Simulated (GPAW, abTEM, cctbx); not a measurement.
# ZrRh3: the scripts behind a bonding study

Short scripts, each with its output. The structure was built from the Cu3Au structure type, with a starting volume within about 10 % of a database entry's, and then relaxed; it need not be the stable form.

## Step 1: Relax the structure

```text
cell
1.0
     3.826377428    0.000000000    0.000000000
     0.000000000    3.826377428    0.000000000
     0.000000000    0.000000000    3.826377428
Zr Rh
1 3
Direct
0.000000000 0.000000000 0.000000000
0.000000000 0.500000000 0.500000000
0.500000000 0.000000000 0.500000000
0.500000000 0.500000000 0.000000000
```

```python
from ase.constraints import FixSymmetry
from ase.filters import FrechetCellFilter
from ase.io import read, write
from ase.optimize import BFGS
from ase.parallel import parprint
from gpaw import GPAW, PW, FermiDirac

atoms = read("start.vasp")
atoms.set_constraint(FixSymmetry(atoms))
atoms.calc = GPAW(mode=PW(570), xc="PBE", kpts={"size": (5, 5, 5), "gamma": True},
                 occupations=FermiDirac(0.1), maxiter=120, symmetry={"tolerance": 1e-5}, txt="relax.txt")
BFGS(FrechetCellFilter(atoms), maxstep=0.15).run(fmax=0.03, steps=40)
parprint("cell  %.4f %.4f %.4f  %.2f %.2f %.2f" % tuple(atoms.cell.cellpar()))
parprint("volume %.3f A^3, largest force %.3f eV/A, largest stress %.2f GPa" % (atoms.get_volume(), abs(atoms.get_forces()).max(), 160.218 * abs(atoms.get_stress()).max()))
atoms.set_constraint()
write("relaxed.vasp", atoms, direct=True)
```

```console
$ OMP_NUM_THREADS=1 mpirun -n 4 gpaw python run.py > gpaw.log
```

```text
      Step        Energy          fmax
BFGS:    0      -31.727049        2.451662
BFGS:    1      -31.949346        1.767816
BFGS:    2      -32.214065        0.207984
BFGS:    3      -32.218614        0.021363
cell  3.9603 3.9603 3.9603  90.00 90.00 90.00
volume 62.115 A^3, largest force 0.000 eV/A, largest stress 0.22 GPa
```

Time: 66 s on 4 cores of Arm Neoverse N1 (shared host), peak memory 0.74 GiB.

## Step 2: Build the all-electron density and subtract free atoms

```text
cell
1.0
     3.960330920    0.000000000    0.000000000
     0.000000000    3.960330920    0.000000000
     0.000000000    0.000000000    3.960330920
Rh Zr
3 1
Direct
0.000000000 0.500000000 0.500000000
0.500000000 0.000000000 0.500000000
0.500000000 0.500000000 0.000000000
0.000000000 0.000000000 0.000000000
```

```python
import numpy as np
from ase.io import read
from ase.units import Bohr
from gpaw import GPAW, PW, FermiDirac
from gpaw.calculator import GPAW as OldGPAW
from gpaw.mpi import serial_comm, world
from scipy.special import erfc
from scipy.spatial import cKDTree

atoms = read("cell.vasp")
atoms.calc = GPAW(mode=PW(450), xc="PBE", kpts={"size": (6, 6, 6), "gamma": True},
                 occupations=FermiDirac(0.1), maxiter=120, symmetry={"tolerance": 1e-5}, txt="scf.txt")
atoms.get_potential_energy()
rho = atoms.calc.get_all_electron_density(gridrefinement=2)
moments = atoms.get_magnetic_moments() if atoms.calc.get_number_of_spins() == 2 else np.zeros(len(atoms))
total = atoms.get_magnetic_moment() if moments.any() else 0.0
if world.rank == 0:
    free = OldGPAW(mode=PW(450), xc="PBE", txt=None, communicator=serial_comm)
    neutral = atoms.copy()
    neutral.set_initial_magnetic_moments(None)
    free.initialize(neutral)
    free.set_positions(neutral)
    drho = rho - free.get_all_electron_density(gridrefinement=2)
    # GPAW starts from confined atoms: exchange their smooth part for that of the datasets' free atoms
    h = np.stack(np.meshgrid(*[np.fft.fftfreq(n, 1 / n) for n in drho.shape], indexing="ij"), -1)
    gabs = np.linalg.norm(h @ atoms.cell.reciprocal(), axis=-1)
    tails = np.fft.fftn(free.get_pseudo_density(gridrefinement=2))
    g, form, v0 = np.linspace(0, gabs.max(), 1500), {}, 0
    for e in set(atoms.symbols):
        idx = atoms.symbols.search(e)
        d = free.setups[idx[0]].data
        r, w = d.rgd.r_g * Bohr, d.rgd.r_g**2 * d.rgd.dr_g
        j0 = np.sinc(2 * g[:, None] * r)
        smooth = sum(f * p**2 for f, p in zip(d.f_j, d.phit_jg)) + np.sqrt(4 * np.pi) * d.nct_g
        full = sum(f * p**2 for f, p in zip(d.f_j, d.phi_jg)) + np.sqrt(4 * np.pi) * d.nc_g
        phase = sum(np.exp(-2j * np.pi * h @ s) for s in atoms.get_scaled_positions()[idx])
        tails -= np.interp(gabs, g, j0 @ (smooth * w)) * phase * drho.size / atoms.get_volume()
        form[e] = j0 @ (full * w)
        v0 += 2 * np.pi / 3 * 14.3996 * (full * w * r**2).sum() * len(idx)  # V A^3
    tails *= 0.5 * erfc((gabs - 1.8) / 0.25)  # the tails differ at long wavelengths alone
    drho += np.fft.ifftn(tails).real  # crystal minus superposed spherical free atoms
    np.save("drho.npy", drho)
    dv = atoms.get_volume() / drho.size
    print("grid", drho.shape, " electrons %.3f" % (rho.sum() * dv), " moved by bonding %.3f e" % (abs(drho).sum() * dv / 2))
    pts = np.indices(drho.shape).reshape(3, -1).T / drho.shape @ atoms.cell
    shifts = (np.indices((3, 3, 3)).reshape(3, -1).T - 1) @ atoms.cell
    images = (atoms.positions[None] + shifts[:, None]).reshape(-1, 3)
    dist, idx = cKDTree(images).query(pts, k=4)
    out = drho.ravel()[dist[:, 0] > 0.5]
    print("deformation density beyond 0.5 A of the nuclei: max %.3f, min %.3f e/A^3" % (out.max(), out.min()))
    tie = dist < dist[:, :1] + 1e-4
    q = -np.bincount((idx % len(atoms))[tie], (drho.ravel()[:, None] / tie.sum(1, keepdims=True) * tie)[tie], len(atoms)) * dv
    print("atom        x       y       z   Voronoi charge  moment")
    for a, s, c, m in zip(atoms, atoms.get_scaled_positions(), q, moments):
        print("%-2s%-3d %7.4f %7.4f %7.4f %10.3f %10.2f" % (a.symbol, a.index + 1, *s, c, m))
    np.savez("free.npz", g=g, **form)
    print("mean inner potential of superposed free atoms %.3f V" % (v0 / atoms.get_volume()))
    print("total magnetic moment %.3f muB" % total)
```

```console
$ OMP_NUM_THREADS=1 mpirun -n 4 gpaw python run.py > gpaw.log
```

```text
grid (40, 40, 40)  electrons 175.000  moved by bonding 1.137 e
deformation density beyond 0.5 A of the nuclei: max 0.248, min -0.316 e/A^3
atom        x       y       z   Voronoi charge  moment
Rh1    0.0000  0.5000  0.5000     -0.038       0.00
Rh2    0.5000  0.0000  0.5000     -0.038       0.00
Rh3    0.5000  0.5000  0.0000     -0.038       0.00
Zr4    0.0000  0.0000  0.0000      0.113       0.00
mean inner potential of superposed free atoms 30.006 V
total magnetic moment 0.000 muB
```

Time: 20 s.

## Step 3: Fourier-transform the difference

```python
from cctbx import adptbx, crystal, miller, xray
from cctbx.eltbx import tiny_pse
import numpy as np

cs = crystal.symmetry(unit_cell=(3.9603, 3.9603, 3.9603, 90, 90, 90), space_group_symbol='Hall: -P 4 2 3')  # Pm-3m
atoms = [  # label, site, U (iso, or U11 U22 U33 U12 U13 U23 in A^2), occupancy
    ("Rh1", (0, 0.5, 0.5), 0.0000, 1),
    ("Zr1", (0, 0, 0), 0.0000, 1),
]
xs = xray.structure(crystal_symmetry=cs)
for label, site, u, occ in atoms:
    u = adptbx.u_cif_as_u_star(cs.unit_cell(), u) if isinstance(u, tuple) else u
    xs.add_scatterer(xray.scatterer(label, site=site, u=u, occupancy=occ))
xs.scattering_type_registry(table="wk1995")
drho = np.load("drho.npy")
T = np.array([[1, 0, 0], [0, 1, 0], [0, 0, 1]])  # conventional axes in terms of the primitive ones
dF = np.fft.ifftn(drho) * 62.11471  # electrons a conventional cell, indexed by primitive hkl
ms = miller.build_set(cs, anomalous_flag=False, d_min=0.9).sort("resolution")
iam = ms.structure_factors_from_scatterers(xs, algorithm="direct").f_calc()
p1 = xs.expand_to_p1()
z = np.array([tiny_pse.table(sc.scattering_type).atomic_number() for sc in p1.scatterers()])
x = np.array(p1.sites_frac())
free = np.load("free.npz")
print("static structure factors of the conventional cell: F in electrons, V (Mott-Bethe) in volts")
print("   h  k  l      d  |F| table  |F| free   |F| DFT   change   |V| free  |V| DFT  change %")
for h, d, table in list(zip(ms.indices(), ms.d_spacings().data(), iam.data()))[:16]:
    df = dF[tuple(np.rint(np.linalg.solve(T, h)).astype(int))]
    phase = np.exp(2j * np.pi * x @ h)
    f = sum(np.interp(1 / d, free["g"], free[sc.scattering_type]) * p for sc, p in zip(p1.scatterers(), phase))
    fz = (z * phase).sum()
    c = 14.3996 * d * d / (np.pi * cs.unit_cell().volume())
    v0, v1 = abs(fz - f) * c, abs(fz - f - df) * c
    print("%4d%3d%3d %7.4f %9.3f %9.3f %9.3f %8.3f %9.3f %8.3f %8s" % (h + (d, abs(table), abs(f), abs(f + df), abs(f + df) - abs(f), v0, v1, "%.1f" % (100 * (v1 / v0 - 1)) if v0 > 0.02 else "-")))
```

```console
$ python run.py
```

```text
static structure factors of the conventional cell: F in electrons, V (Mott-Bethe) in volts
   h  k  l      d  |F| table  |F| free   |F| DFT   change   |V| free  |V| DFT  change %
   0  1  0  3.9603     5.436     5.371     5.318   -0.054     0.430    0.368    -14.4
   0  1  1  2.8004     4.984     4.932     4.936    0.005     0.040    0.037     -6.6
   1  1  1  2.2865   135.561   135.371   134.780   -0.591    15.288   15.516      1.5
   0  2  0  1.9801   128.447   128.313   127.760   -0.552    13.509   13.668      1.2
   0  2  1  1.7711     3.745     3.737     3.697   -0.040     0.292    0.302      3.2
   1  2  1  1.6168     3.487     3.473     3.310   -0.163     0.294    0.326     10.7
   0  2  2  1.4002   109.199   109.304   109.293   -0.011     9.504    9.506      0.0
   1  2  2  1.3201     2.925     2.917     2.816   -0.101     0.268    0.281      4.8
   0  3  0  1.3201     2.925     2.917     2.779   -0.137     0.268    0.286      6.6
   0  3  1  1.2524     2.783     2.783     2.807    0.023     0.257    0.254     -1.0
   1  3  1  1.1941   100.073   100.250   100.345    0.095     7.865    7.855     -0.1
   2  2  2  1.1432    97.632    97.812    97.900    0.088     7.445    7.436     -0.1
   0  3  2  1.0984     2.454     2.486     2.525    0.039     0.224    0.220     -1.5
   1  3  2  1.0584     2.372     2.414     2.481    0.067     0.214    0.208     -2.6
   0  4  0  0.9901    89.847    89.976    90.144    0.168     6.150    6.138     -0.2
   2  3  2  0.9605     2.200     2.258     2.283    0.026     0.187    0.185     -0.9
```

Time: 0.51 s on 1 core of Arm Neoverse N1 (shared host), peak memory 0.07 GiB.

## Step 4: Rock the beam across one reflection

```python
import abtem
import numpy as np
from ase.build import make_supercell
from ase.io import read

abtem.config.set({"dask.lazy": False, "fft": "fftw", "diagnostics.progress_bar": False})
M = [[0, -1, 0], [1, 0, 0], [0, 0, 1]]  # rows: x, y and beam direction in the primitive cell's axes
unit = make_supercell(read("cell.vasp"), M)
unit.set_cell(list(unit.cell.lengths()) + [90, 90, 90], scale_atoms=True)
unit.positions[:, 2] += 0.9901  # keeps atomic planes off the slice boundaries
unit.wrap()
slab = unit * (1, 1, 176)
print(slab.get_chemical_formula(), "| box %.2f x %.2f x %.2f A" % tuple(slab.cell.lengths()))

# change of the potential by bonding, from the DFT deformation density (Poisson's equation term by term)
drho = np.load("drho.npy")
prim = read("cell.vasp")
h = np.stack(np.meshgrid(*[np.fft.fftfreq(n, 1 / n) for n in drho.shape], indexing="ij"), -1).reshape(-1, 3).astype(int)
g2 = ((h @ prim.cell.reciprocal()) ** 2).sum(1)
keep = (g2 > 0) & (g2 < 2.5**2)
shape = (89, 89, 24)
vg = np.zeros(shape, complex)
hm = h[keep] @ np.array(M).T
move = np.exp(-2j * np.pi * hm[:, 2] * (0.9901 / unit.cell[2, 2] - 0.5 / shape[2]))  # the same shift, sampled at mid-points
vg[tuple(hm.T % np.array(shape)[:, None])] = -14.3996 / np.pi * (np.fft.fftn(drho).ravel() / drho.size)[keep] / g2[keep] * move
dV = np.fft.ifftn(vg).real * vg.size
dV = dV.reshape(89, 89, 2, 12).mean(3) * unit.cell[2, 2] / 2  # V A, projected in each slice
dV = np.tile(dV.transpose(2, 0, 1), (176, 1, 1))


def build(atoms):
    p = abtem.Potential(atoms, gpts=(89, 89), slice_thickness=[slab.cell[2, 2] / 352] * 352,
                        parametrization="lobato", projection="infinite", exit_planes=88).build()
    p.array[:] += BONDING * dV
    return p


def potentials():
    yield build(slab)  # atoms at rest


for label, BONDING in (("IAM", 0.0), ("DFT", 1.0)):
    print("=====", label)
    potential = build(slab)
    print("grid", potential.gpts, "slices", potential.num_slices)
    thickness = potential.exit_thicknesses
    h = np.array(M) @ np.linalg.solve(np.array([[1, 0, 0], [0, 1, 0], [0, 0, 1]]), [2, 0, 0])
    ix, iy = round(h[0]) * 1, round(h[1]) * 1
    gxy = h[:2] / unit.cell.lengths()[:2]
    along = gxy / np.hypot(*gxy)
    across = np.array([-along[1], along[0]])
    bragg = 500 * abtem.PlaneWave(energy=300000).wavelength * np.hypot(*gxy)
    print("Bragg angle %.3f mrad; beam tilted 37 mrad off the zone axis across the row" % bragg)
    print("dark-field intensity of 2 0 0 against tilt along the row, in Bragg angles")
    print("  t (A)" + "".join("%8.2f" % s for s in [0.2, 0.4, 0.6, 0.8, 1.0, 1.2, 1.4, 1.6, 1.8, 2.0, 2.2, 2.4, 2.6]))
    rows = []
    row = [(n * ix, n * iy) for n in range(-8, 9)]
    for s in [0.2, 0.4, 0.6, 0.8, 1.0, 1.2, 1.4, 1.6, 1.8, 2.0, 2.2, 2.4, 2.6]:
        tilt = -s * bragg * along + 37 * across
        dp = abtem.PlaneWave(energy=300000, tilt=tuple(tilt)).multislice(potential).diffraction_patterns(max_angle="valid").array
        rows.append(dp[:, dp.shape[1] // 2 + ix, dp.shape[2] // 2 + iy])
        if s == 1.0:
            cx, cy = dp.shape[1] // 2, dp.shape[2] // 2
            share = sum(dp[:, cx + i, cy + j] for i, j in row if abs(i) < cx and abs(j) < cy) / dp.sum(axis=(1, 2))
            total = dp.sum(axis=(1, 2))
    for t, a in list(zip(thickness, np.array(rows).T))[1:]:
        print("%7.1f" % t + "".join("%8.4f" % v for v in a))
    print("at the Bragg tilt, share in the row:", share[1:].round(3).tolist(), "total:", total[1:].round(3).tolist())
```

```console
$ python run.py
```

```text
Rh528Zr176 | box 3.96 x 3.96 x 697.02 A
===== IAM
grid (89, 89) slices 352
Bragg angle 4.971 mrad; beam tilted 37 mrad off the zone axis across the row
dark-field intensity of 2 0 0 against tilt along the row, in Bragg angles
  t (A)    0.20    0.40    0.60    0.80    1.00    1.20    1.40    1.60    1.80    2.00    2.20    2.40    2.60
  174.3  0.3535  0.4669  0.5118  0.5022  0.4904  0.5024  0.5120  0.4666  0.3532  0.2079  0.0927  0.0491  0.0563
  348.5  0.2276  0.1146  0.0090  0.0883  0.3760  0.0880  0.0090  0.1147  0.2274  0.2852  0.2416  0.1232  0.0281
  522.8  0.0193  0.2407  0.2448  0.3847  0.0523  0.3856  0.2456  0.2403  0.0194  0.0549  0.2436  0.1304  0.0385
  697.0  0.2121  0.2760  0.0089  0.0390  0.4772  0.0388  0.0089  0.2773  0.2115  0.0626  0.0908  0.1817  0.0469
at the Bragg tilt, share in the row: [0.6380000114440918, 0.5809999704360962, 0.6899999976158142, 0.7089999914169312] total: [0.9919999837875366, 0.984000027179718, 0.9810000061988831, 0.9789999723434448]
===== DFT
grid (89, 89) slices 352
Bragg angle 4.971 mrad; beam tilted 37 mrad off the zone axis across the row
dark-field intensity of 2 0 0 against tilt along the row, in Bragg angles
  t (A)    0.20    0.40    0.60    0.80    1.00    1.20    1.40    1.60    1.80    2.00    2.20    2.40    2.60
  174.3  0.3466  0.4613  0.5079  0.4997  0.4883  0.4999  0.5082  0.4610  0.3464  0.2017  0.0891  0.0489  0.0589
  348.5  0.2385  0.1244  0.0126  0.0883  0.3744  0.0880  0.0126  0.1245  0.2382  0.2915  0.2445  0.1230  0.0275
  522.8  0.0137  0.2244  0.2406  0.3872  0.0467  0.3880  0.2415  0.2240  0.0138  0.0690  0.2618  0.1272  0.0373
  697.0  0.2026  0.3017  0.0146  0.0346  0.4900  0.0345  0.0146  0.3031  0.2020  0.0460  0.1076  0.1810  0.0448
at the Bragg tilt, share in the row: [0.6380000114440918, 0.5820000171661377, 0.6880000233650208, 0.7039999961853027] total: [0.9919999837875366, 0.984000027179718, 0.9810000061988831, 0.9779999852180481]
```

Time: 40 s.

[Outputs are excerpts: Python notices, other lines and further rows are left out; steps that failed or that the build refused (PBEsol, TPSS) are not shown.]

[Logs are printed without paths, hosts, clocks, repeated set-up lines and the standing remarks that a program may print on its own settings, such as how far it seeks lower states.]
